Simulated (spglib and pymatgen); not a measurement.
A powder of ScB2Ir3 is hexagonal.

Simulated powder pattern, Cu Kα, λ = 1.54184 Å (kinematic, ideal powder, no thermal factors, no anomalous dispersion; the 18 strongest lines at most, above 1 %, up to 2θ = 90°):

| 2θ (°) | I/Imax (%) |
|---|---|
| 18.87 | 36 |
| 29.34 | 47 |
| 32.99 | 6.7 |
| 35.12 | 35 |
| 38.28 | 100 |
| 44.73 | 22 |
| 48.95 | 78 |
| 51.41 | 5.7 |
| 60.30 | 15 |
| 60.86 | 9.4 |
| 67.18 | 6.3 |
| 69.21 | 19 |
| 74.23 | 30 |
| 76.90 | 20 |
| 80.05 | 6.7 |
| 81.96 | 12 |
| 83.65 | 3.1 |
| 89.34 | 16 |

Problem. What lattice and cell parameters give these lines?

Solution. Centring P, a = 5.430 Å, b = 5.430 Å, c = 3.044 Å, α = 90.00°, β = 90.00°, γ = 120.00°. Lines: 18.87° (1 0 -1 0), 29.34° (0001), 32.99° (1 1 -2 0), 35.12° (1 0 -1 1), 38.28° (2 0 -2 0), 44.73° (1 1 -2 1), 48.95° (2 0 -2 1), 51.41° (2 1 -3 0), 60.30° (2 1 -3 1), 60.86° (0002), 67.18° (3 0 -3 1), 69.21° (2 2 -4 0), 74.23° (2 0 -2 2), 76.90° (2 2 -4 1), 80.05° (3 1 -4 1), 81.96° (4 0 -4 0), 83.65° (2 1 -3 2), 89.34° (4 0 -4 1). The structure behind the pattern has space group P6/mmm (No. 191); the lines alone need not fix it.

The structure is the DFT-relaxed one (GGA, GGA+U or r2SCAN) of Materials Project entry mp-1077776. (spglib and pymatgen; tolerance 0.01 Å.)
